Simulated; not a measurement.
Trial structure: [Br3Si]+ (intended: bonds Br1–Si2, Si2–Br3, Si2–Br4), positions of Si2 and Br4 exchanged.

```xyz
4

Br     2.0194    -0.7332     0.0292
Si    -0.3752     2.1146    -0.0053
Br    -1.6454    -1.3807    -0.0239
Br     0.0012    -0.0007     0.0000
```
Charge +1, spin multiplicity 1.

**Question.** Describe the outcome of relaxing it with PBE/def2-TZVP, restricted as run.

**Answer.** After 6 energy evaluations the energy has fallen by 55.4 kcal/mol and it keeps the bonding that the shown geometry already has, which is not the intended one. The end point (C2v): minimum.

Final geometry:
Distances (Å): Br1–Br4 2.602, Si2–Br4 2.150, Br3–Br4 2.604; angles (°): Br1–Br4–Si2 134.6, Br1–Br4–Br3 90.5, Si2–Br4–Br3 134.9.

Another start of this set ends 150.1 kcal/mol lower at this level (the intended structure, bonds Br1–Si2, Si2–Br3, Si2–Br4; D3h). Bonds are judged by distance (1.2 times the sum of covalent radii, 1.32 for bridging hydrogen, 1.5 where pieces are held stiffly; atoms across a flat four-ring of two O, N, S or halogen bridges, and doubly bridged s-block atoms, are not joined).
